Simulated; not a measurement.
Input file for In(Cl)2(OH)(SH2) (Cl₂H₃InOS), SMILES S.[OH][In]([Cl])[Cl] (of its parts, which are bonded in the computed structure), neutral, multiplicity 1, PBE-D3(BJ)/def2-SVP.

Input for the program:
```yaml
crystal:
  periodic: [false, false, false]
  atoms:
    - {symbol: In, position_ang: [0.13610299, 0.29797413, 0.02253319]}
    - {symbol: Cl, position_ang: [1.58453386, 0.28175446, -1.83701618]}
    - {symbol: Cl, position_ang: [0.90351883, -0.59535897, 2.07534782]}
    - {symbol: O, position_ang: [-1.41841832, 1.59370548, 0.09127097]}
    - {symbol: H, position_ang: [-1.17536305, 2.52960585, 0.09965405]}
    - {symbol: S, position_ang: [-1.98871306, -1.41194227, -0.41675003]}
    - {symbol: H, position_ang: [-2.00698246, -1.73924257, 0.89813878]}
    - {symbol: H, position_ang: [-2.61684160, -0.21838621, -0.21572414]}
basis:
  gaussian:
    orbitals: def2-SVP
hamiltonian:
  xc: pbe
  dispersion: d3bj
relax: {f_tol: 0.002, max_steps: 200}
```

Output:

```
[...]
relax step  21: F+E_penalty+E_count = -43124.91317967 eV  Δ(F+E_penalty+E_count) = +4.536e-4 eV  max|allowed force component| = 5.497e-1 eV/Å  Δτ_max = 0.1279 Å  (27 SCF iters, rejected (line search))
these checks for a lower state are left out or cut short: starts, cluster_reference, orbital_swaps, neighbouring_geometries, increment
integrals: 0.06 GiB planned
1228 factors; their error is unknown
mean field: 0.30 GiB planned
mean field -43124.69437201 eV, -1584.8032872036 hartree, gradient 7.7e-6 eV, S^2 0.000000; 0 other end points of the search recorded, 0 dependent functions left out
the calculation of the forces begins
reference -43124.69442041 eV, -1584.8032889825 hartree; 41, 41 occupied and 68, 68 virtual orbitals, 1228 factors
relax step  22: F+E_penalty+E_count = -43124.92218308 eV  Δ(F+E_penalty+E_count) = -8.550e-3 eV  max|allowed force component| = 4.750e-2 eV/Å  Δτ_max = 0.0628 Å  (27 SCF iters, accepted)
these checks for a lower state are left out or cut short: starts, cluster_reference, orbital_swaps, neighbouring_geometries, increment
integrals: 0.06 GiB planned
1228 factors; their error is unknown
mean field: 0.30 GiB planned
mean field -43124.69786264 eV, -1584.8034154821 hartree, gradient 7.9e-6 eV, S^2 0.000000; 0 other end points of the search recorded, 0 dependent functions left out
the calculation of the forces begins
reference -43124.69791113 eV, -1584.8034172639 hartree; 41, 41 occupied and 68, 68 virtual orbitals, 1228 factors
relax step  23: F+E_penalty+E_count = -43124.92562627 eV  Δ(F+E_penalty+E_count) = -3.443e-3 eV  max|allowed force component| = 2.514e-1 eV/Å  Δτ_max = 0.0828 Å  (27 SCF iters, accepted)
these checks for a lower state are left out or cut short: starts, cluster_reference, orbital_swaps, neighbouring_geometries, increment
integrals: 0.06 GiB planned
1228 factors; their error is unknown
mean field: 0.30 GiB planned
mean field -43124.69815474 eV, -1584.8034262163 hartree, gradient 2.4e-5 eV, S^2 0.000000; 0 other end points of the search recorded, 0 dependent functions left out
the calculation of the forces begins
reference -43124.69820329 eV, -1584.8034280005 hartree; 41, 41 occupied and 68, 68 virtual orbitals, 1228 factors
relax step  24: F+E_penalty+E_count = -43124.92608582 eV  Δ(F+E_penalty+E_count) = -4.595e-4 eV  max|allowed force component| = 1.281e-1 eV/Å  Δτ_max = 0.0235 Å  (27 SCF iters, accepted)
these checks for a lower state are left out or cut short: starts, cluster_reference, orbital_swaps, neighbouring_geometries, increment
integrals: 0.06 GiB planned
1228 factors; their error is unknown
mean field: 0.30 GiB planned
mean field -43124.70133506 eV, -1584.8035430911 hartree, gradient 9.3e-6 eV, S^2 0.000000; 0 other end points of the search recorded, 0 dependent functions left out
the calculation of the forces begins
reference -43124.70138359 eV, -1584.8035448745 hartree; 41, 41 occupied and 68, 68 virtual orbitals, 1228 factors
relax step  25: F+E_penalty+E_count = -43124.92901570 eV  Δ(F+E_penalty+E_count) = -2.930e-3 eV  max|allowed force component| = 1.777e-1 eV/Å  Δτ_max = 0.1039 Å  (28 SCF iters, accepted)
these checks for a lower state are left out or cut short: starts, cluster_reference, orbital_swaps, neighbouring_geometries, increment
integrals: 0.06 GiB planned
1228 factors; their error is unknown
mean field: 0.30 GiB planned
mean field evaluation 192: about -43124.7574 eV, gradient 3.1e-2 eV
mean field -43124.70383415 eV, -1584.8036349308 hartree, gradient 8.0e-6 eV, S^2 0.000000; 0 other end points of the search recorded, 0 dependent functions left out
the calculation of the forces begins
reference -43124.70388271 eV, -1584.8036367156 hartree; 41, 41 occupied and 68, 68 virtual orbitals, 1228 factors
relax step  26: F+E_penalty+E_count = -43124.93111820 eV  Δ(F+E_penalty+E_count) = -2.103e-3 eV  max|allowed force component| = 1.463e-1 eV/Å  Δτ_max = 0.0658 Å  (27 SCF iters, accepted)
these checks for a lower state are left out or cut short: starts, cluster_reference, orbital_swaps, neighbouring_geometries, increment
integrals: 0.06 GiB planned
1228 factors; their error is unknown
mean field: 0.30 GiB planned
mean field -43124.70762850 eV, -1584.8037743706 hartree, gradient 8.7e-6 eV, S^2 0.000000; 0 other end points of the search recorded, 0 dependent functions left out
the calculation of the forces begins
reference -43124.70767715 eV, -1584.8037761587 hartree; 41, 41 occupied and 68, 68 virtual orbitals, 1228 factors
relax step  27: F+E_penalty+E_count = -43124.93360218 eV  Δ(F+E_penalty+E_count) = -2.484e-3 eV  max|allowed force component| = 7.582e-2 eV/Å  Δτ_max = 0.0775 Å  (28 SCF iters, accepted)
these checks for a lower state are left out or cut short: starts, cluster_reference, orbital_swaps, neighbouring_geometries, increment
integrals: 0.06 GiB planned
1228 factors; their error is unknown
mean field: 0.30 GiB planned
mean field -43124.70828511 eV, -1584.8037985007 hartree, gradient 1.8e-5 eV, S^2 0.000000; 0 other end points of the search recorded, 0 dependent functions left out
the calculation of the forces begins
reference -43124.70833366 eV, -1584.8038002846 hartree; 41, 41 occupied and 68, 68 virtual orbitals, 1228 factors
relax step  28: F+E_penalty+E_count = -43124.93469444 eV  Δ(F+E_penalty+E_count) = -1.092e-3 eV  max|allowed force component| = 1.025e-1 eV/Å  Δτ_max = 0.0509 Å  (26 SCF iters, accepted)
these checks for a lower state are left out or cut short: starts, cluster_reference, orbital_swaps, neighbouring_geometries, increment
integrals: 0.06 GiB planned
1228 factors; their error is unknown
mean field: 0.30 GiB planned
mean field -43124.70939644 eV, -1584.8038393414 hartree, gradient 2.3e-5 eV, S^2 0.000000; 0 other end points of the search recorded, 0 dependent functions left out
the calculation of the forces begins
reference -43124.70944503 eV, -1584.8038411270 hartree; 41, 41 occupied and 68, 68 virtual orbitals, 1228 factors
relax step  29: F+E_penalty+E_count = -43124.93569804 eV  Δ(F+E_penalty+E_count) = -1.004e-3 eV  max|allowed force component| = 7.807e-2 eV/Å  Δτ_max = 0.0269 Å  (27 SCF iters, accepted)
these checks for a lower state are left out or cut short: starts, cluster_reference, orbital_swaps, neighbouring_geometries, increment
integrals: 0.06 GiB planned
1228 factors; their error is unknown
mean field: 0.30 GiB planned
mean field evaluation 224: about -43124.7099 eV, gradient 2.4e-5 eV
mean field -43124.70985080 eV, -1584.8038560386 hartree, gradient 2.4e-5 eV, S^2 0.000000; 0 other end points of the search recorded, 0 dependent functions left out
the calculation of the forces begins
reference -43124.70989941 eV, -1584.8038578252 hartree; 41, 41 occupied and 68, 68 virtual orbitals, 1228 factors
relax step  30: F+E_penalty+E_count = -43124.93596792 eV  Δ(F+E_penalty+E_count) = -2.699e-4 eV  max|allowed force component| = 5.347e-2 eV/Å  Δτ_max = 0.0185 Å  (27 SCF iters, accepted)
these checks for a lower state are left out or cut short: starts, cluster_reference, orbital_swaps, neighbouring_geometries, increment
integrals: 0.06 GiB planned
1228 factors; their error is unknown
mean field: 0.30 GiB planned
mean field -43124.71006806 eV, -1584.8038640230 hartree, gradient 2.4e-5 eV, S^2 0.000000; 0 other end points of the search recorded, 0 dependent functions left out
the calculation of the forces begins
reference -43124.71011668 eV, -1584.8038658095 hartree; 41, 41 occupied and 68, 68 virtual orbitals, 1228 factors
relax step  31: F+E_penalty+E_count = -43124.93606018 eV  Δ(F+E_penalty+E_count) = -9.225e-5 eV  max|allowed force component| = 3.607e-2 eV/Å  Δτ_max = 0.0144 Å  (27 SCF iters, accepted)
these checks for a lower state are left out or cut short: starts, cluster_reference, orbital_swaps, neighbouring_geometries, increment
integrals: 0.06 GiB planned
1228 factors; their error is unknown
mean field: 0.30 GiB planned
mean field -43124.71020405 eV, -1584.8038690204 hartree, gradient 2.5e-5 eV, S^2 0.000000; 0 other end points of the search recorded, 0 dependent functions left out
the calculation of the forces begins
reference -43124.71025266 eV, -1584.8038708067 hartree; 41, 41 occupied and 68, 68 virtual orbitals, 1228 factors
relax step  32: F+E_penalty+E_count = -43124.93610378 eV  Δ(F+E_penalty+E_count) = -4.360e-5 eV  max|allowed force component| = 1.145e-2 eV/Å  Δτ_max = 0.0082 Å  (28 SCF iters, accepted)
these checks for a lower state are left out or cut short: starts, cluster_reference, orbital_swaps, neighbouring_geometries, increment
integrals: 0.06 GiB planned
1228 factors; their error is unknown
mean field: 0.30 GiB planned
mean field -43124.71031914 eV, -1584.8038732500 hartree, gradient 2.6e-5 eV, S^2 0.000000; 0 other end points of the search recorded, 0 dependent functions left out
the calculation of the forces begins
reference -43124.71036775 eV, -1584.8038750361 hartree; 41, 41 occupied and 68, 68 virtual orbitals, 1228 factors
relax step  33: F+E_penalty+E_count = -43124.93612285 eV  Δ(F+E_penalty+E_count) = -1.907e-5 eV  max|allowed force component| = 8.859e-3 eV/Å  Δτ_max = 0.0074 Å  (22 SCF iters, accepted)
these checks for a lower state are left out or cut short: starts, cluster_reference, orbital_swaps, neighbouring_geometries, increment
integrals: 0.06 GiB planned
1228 factors; their error is unknown
mean field: 0.30 GiB planned
mean field -43124.71039925 eV, -1584.8038761939 hartree, gradient 2.3e-5 eV, S^2 0.000000; 0 other end points of the search recorded, 0 dependent functions left out
the calculation of the forces begins
reference -43124.71044785 eV, -1584.8038779798 hartree; 41, 41 occupied and 68, 68 virtual orbitals, 1228 factors
relax step  34: F+E_penalty+E_count = -43124.93613125 eV  Δ(F+E_penalty+E_count) = -8.395e-6 eV  max|allowed force component| = 5.360e-3 eV/Å  Δτ_max = 0.0050 Å  (22 SCF iters, accepted)
these checks for a lower state are left out or cut short: starts, cluster_reference, orbital_swaps, neighbouring_geometries, increment
integrals: 0.06 GiB planned
1228 factors; their error is unknown
mean field: 0.30 GiB planned
mean field evaluation 256: about -43124.7104 eV, gradient 1.6e-5 eV
mean field -43124.71038884 eV, -1584.8038758113 hartree, gradient 1.6e-5 eV, S^2 0.000000; 0 other end points of the search recorded, 0 dependent functions left out
the calculation of the forces begins
reference -43124.71043743 eV, -1584.8038775971 hartree; 41, 41 occupied and 68, 68 virtual orbitals, 1228 factors
relax step  35: F+E_penalty+E_count = -43124.93614071 eV  Δ(F+E_penalty+E_count) = -9.462e-6 eV  max|allowed force component| = 1.581e-3 eV/Å  Δτ_max = 0.0027 Å  (22 SCF iters, accepted)
integrals: 0.06 GiB planned
1228 factors; their error is unknown
mean field: 0.30 GiB planned
mean field -43124.71038884 eV, -1584.8038758113 hartree, gradient 1.6e-5 eV, S^2 0.000000; 1 other end points of the search recorded, 0 dependent functions left out
the calculation of the forces begins
reference -43124.71043743 eV, -1584.8038775971 hartree; 41, 41 occupied and 68, 68 virtual orbitals, 1228 factors
Total energy: -43124.93618930 eV, -1584.8121738252 hartree
Atom 0 at    -0.090036    -0.374315     0.142623 Å, force     0.000329     0.000021    -0.000314 eV/Å
Atom 1 at     1.008940     0.790689    -1.639963 Å, force    -0.000416    -0.000379     0.000620 eV/Å
Atom 2 at     1.024641    -0.495704     2.218861 Å, force    -0.000574    -0.000102    -0.000813 eV/Å
Atom 3 at    -1.381579     1.598777     0.242115 Å, force    -0.000428     0.000680     0.000032 eV/Å
Atom 4 at    -0.935533     2.034962    -0.521972 Å, force     0.001581     0.000380    -0.000363 eV/Å
Atom 5 at    -1.911690    -1.858585    -0.456684 Å, force     0.000593     0.000781     0.000375 eV/Å
Atom 6 at    -2.036950    -2.286121     0.832831 Å, force     0.000016    -0.000347     0.000116 eV/Å
Atom 7 at    -2.259956     1.328406    -0.100356 Å, force    -0.001101    -0.001033     0.000346 eV/Å
Dipole moment:    -0.691304     0.257254    -0.082845 e Å
```

The calculation finished and met its thresholds.
